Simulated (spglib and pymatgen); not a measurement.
```cif
data_Mg3Zr6
_chemical_formula_sum 'Mg3 Zr6'
_space_group_name_H-M_alt 'R-3m :H'
_space_group_IT_number 166
_space_group_name_Hall '-R 3 2"'
_cell_length_a 3.23305
_cell_length_b 3.23305
_cell_length_c 23.32954
_cell_angle_alpha 90.000
_cell_angle_beta 90.000
_cell_angle_gamma 120.000
loop_
_atom_site_label
_atom_site_type_symbol
_atom_site_symmetry_multiplicity
_atom_site_Wyckoff_symbol
_atom_site_fract_x
_atom_site_fract_y
_atom_site_fract_z
_atom_site_occupancy
Mg1 Mg 3 a 0.00000 0.00000 0.00000 1
Zr1 Zr 6 c 0.00000 0.00000 0.21943 1
```

**Question.** Decompose the zone-centre vibrations into irreducible representations and say which are IR or Raman active.

**Answer.** Point group -3m, 3 atoms in the primitive cell, 9 modes. Γ = A1g + Eg + 2A2u + 2Eu. Acoustic: A2u + Eu. IR active: A2u + Eu. Raman active: A1g + Eg. Silent: none. (Labels as in phonopy's character tables, standard setting.)

The structure is the DFT-relaxed one (GGA, GGA+U or r2SCAN) of Materials Project entry mp-1061732. Analysis: spglib and pymatgen, 0.01 Å.
